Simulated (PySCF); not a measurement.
A structure optimised at B3LYP-D3(BJ)/def2-SVP, used in a PySCF frequency run:

```
C
C 1 1.3394
H 2 1.0895 1 120.08
H 2 1.0902 3 119.16 1 180.00
C 1 1.4753 2 126.09 3 0.00
C 5 1.3394 1 126.09 2 180.00
H 6 1.0895 5 120.08 1 0.00
H 6 1.0902 7 119.16 5 180.00
Cl 1 1.7585 2 118.89 3 180.00
Cl 5 1.7585 6 118.89 7 180.00
```
Charge 0, spin multiplicity 1.

Q: Write its SMILES, formula and point group.

A: C=C(Cl)C(=C)Cl, C4H4Cl2, C2h

Q: What are its rotational constants (standard atomic weights)?

A: 4.5387, 1.4513, 1.0996 GHz
